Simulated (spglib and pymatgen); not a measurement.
**LaI2 in I4/mmm**

Space group I4/mmm (No. 139); a = b = 3.9565 Å, c = 14.4779 Å, α = β = γ = 90.00°

```
atom  site  symmetry       x       y       z
----  ----  --------  ------  ------  ------
La      2a     4/mmm  0.0000  0.0000  0.0000
I       4e       4mm  0.0000  0.0000  0.3687
```

Generate every atomic position in the conventional cell.

6 atoms, in fractional coordinates:

| atom | x | y | z |
|---|---|---|---|
| La | 0.0000 | 0.0000 | 0.0000 |
| La | 0.5000 | 0.5000 | 0.5000 |
| I | 0.0000 | 0.0000 | 0.3687 |
| I | 0.0000 | 0.0000 | 0.6313 |
| I | 0.5000 | 0.5000 | 0.1313 |
| I | 0.5000 | 0.5000 | 0.8687 |

Structure: Materials Project mp-23194, relaxed with DFT. Worked out with spglib and pymatgen to 0.01 Å.
